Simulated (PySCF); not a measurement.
Caution: the restricted solution is unstable towards spin-unrestricted or complex orbitals, so a lower solution exists.

```xyz
4

Mn    -0.0630    -0.3689     0.0684
F      1.4176    -0.7382    -0.7113
F     -1.5502    -0.3438    -0.7717
F     -0.1307     0.5483     1.5076
```

Charge 0, multiplicity 1.

Q: Give the Mulliken and meta-Löwdin atomic charges from TPSS-D3(BJ)/def2-TZVP // TPSS-D3(BJ)/def2-SVP (PySCF).

A: 
| atom | Mulliken (e) | meta-Löwdin (e) |
|---|---|---|
| Mn1 | 1.24 | 1.40 |
| F2 | -0.41 | -0.46 |
| F3 | -0.41 | -0.47 |
| F4 | -0.42 | -0.47 |
